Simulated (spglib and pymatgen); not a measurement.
**HoGaO3 in Pnma**

Space group Pnma (No. 62); a = 5.5931 Å, b = 7.6341 Å, c = 5.2838 Å, α = β = γ = 90.00°

| atom | site | symmetry | x | y | z |
|---|---|---|---|---|---|
| Ho | 4c | .m. | 0.4310 | 0.2500 | 0.0205 |
| Ga | 4a | -1 | 0.0000 | 0.0000 | 0.0000 |
| O | 4c | .m. | 0.0415 | 0.2500 | 0.8852 |
| O | 8d | 1 | 0.1961 | 0.0588 | 0.3062 |

All O atoms are moved by 0.15 Å along [110], the rest is kept.

Task: Give the symmetry of the changed crystal and its independent sites.

Result: Monoclinic, point group m (order 2, from 8), Pearson symbol mP20. (No energy is implied.) Sites in one of the equivalent settings:

Space group Pc (No. 7); a = 7.634 Å, b = 5.284 Å, c = 5.593 Å, α = 90.00°, β = 90.00°, γ = 90.00°

| atom | site | symmetry | x | y | z |
|---|---|---|---|---|---|
| Ho | 2a | 1 | 0.7500 | 0.2705 | 0.0690 |
| Ho | 2a | 1 | 0.2500 | 0.2295 | 0.9310 |
| Ga | 2a | 1 | 0.5000 | 0.2500 | 0.5000 |
| Ga | 2a | 1 | 0.0000 | 0.7500 | 0.0000 |
| O | 2a | 1 | 0.2658 | 0.6352 | 0.0573 |
| O | 2a | 1 | 0.7658 | 0.1352 | 0.4744 |
| O | 2a | 1 | 0.5747 | 0.5562 | 0.3198 |
| O | 2a | 1 | 0.4570 | 0.0562 | 0.2119 |
| O | 2a | 1 | 0.9570 | 0.5562 | 0.3198 |
| O | 2a | 1 | 0.0747 | 0.0562 | 0.2119 |

Structure: Materials Project mp-755416, relaxed with DFT. By spglib and pymatgen, symprec 0.01 Å.
